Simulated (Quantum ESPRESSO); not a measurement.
Cs2TlGaCl6, space group Fm-3m (No. 225):

```
CELL_PARAMETERS angstrom
      0.00000     5.48267     5.48267
      5.48267     0.00000     5.48267
      5.48267     5.48267     0.00000
ATOMIC_POSITIONS crystal
  Cs 0.75000 0.75000 0.75000
  Cs 0.25000 0.25000 0.25000
  Tl 0.50000 0.50000 0.50000
  Ga 0.00000 0.00000 0.00000
  Cl 0.78048 0.21952 0.21952
  Cl 0.21952 0.78048 0.78048
  Cl 0.21952 0.78048 0.21952
  Cl 0.78048 0.21952 0.78048
  Cl 0.21952 0.21952 0.78048
  Cl 0.78048 0.78048 0.21952
```
The geometry is a computed Materials Project entry, not a measured one. It is Cs2TlGaCl6 in Fm-3m; whether this form has been observed was not checked. Stability against distortions was not tested.

```csv
site,Wyckoff letter,site symmetry
Cs,c,-43m
Tl,b,m-3m
Ga,a,m-3m
Cl,e,4mm
```

Cores are frozen. Against all-electron runs on small test molecules, this scheme's |Vzz| missed by −3 to −9 % on Cl.

Where does symmetry force the field gradient to vanish or to be axial, and what does a PBE PAW density (pw.x of a modified build of Quantum ESPRESSO, JTH datasets) with the all-electron reconstruction of Petrilli and co-workers give?


| site | by symmetry | Vzz (a.u.) | η_Q |
|---|---|---|---|
| Cs | vanishes (cubic site) | 0 | – |
| Tl | vanishes (cubic site) | 0 | – |
| Ga | vanishes (cubic site) | 0 | – |
| Cl | axial, η = 0 (an axis of order 3 or more) | 1.499 | 0.00 |
